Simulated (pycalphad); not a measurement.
CALPHAD calculation (pycalphad, COST 507 light-alloy database (1999)), 1 atm. The data set is of 1999 and partly superseded. Kinetics are ignored, which matters at the lower temperatures.

Molar enthalpy of Mn-7.66Al (wt.%) in equilibrium (SER reference):

| T (°C) | H (kJ/mol) | phases |
|---|---|---|
| 1927 | 84.08 | liquid |
| 1847 | 80.43 | liquid |
| 1767 | 76.78 | liquid |
| 1687 | 73.13 | liquid |
| 1607 | 69.47 | liquid |
| 1527 | 65.82 | liquid |
| 1447 | 62.17 | liquid |
| 1367 | 58.52 | liquid |
| 1327 | 56.69 | liquid |
| 1287 | 40.13 | bcc |
| 1247 | 38.36 | bcc |
| 1207 | 36.60 | bcc |
| 1127 | 33.14 | bcc |
| 1047 | 29.77 | bcc |
| 967 | 20.28 | β-Mn |
| 887 | 17.25 | β-Mn |
| 807 | 14.29 | β-Mn |
| 727 | 11.39 | β-Mn |
| 647 | 8.55 | β-Mn |
| 567 | 5.78 | β-Mn |
| 487 | 3.09 | β-Mn |
| 407 | 0.49 | β-Mn |
| 327 | -2.03 | β-Mn |
| 247 | -4.47 | β-Mn |

Cooling from 1327 °C to 1287 °C, across the freezing range, releases 16.6 kJ/mol, or 325 J/g. The slope is 46 J/(mol K) in the liquid and 44 J/(mol K) just below the solidus, where it includes any heat of precipitation. Liquidus 1307 °C, solidus 1306 °C. Changes were sought between steps of 40 K, so a narrower field can be missed.
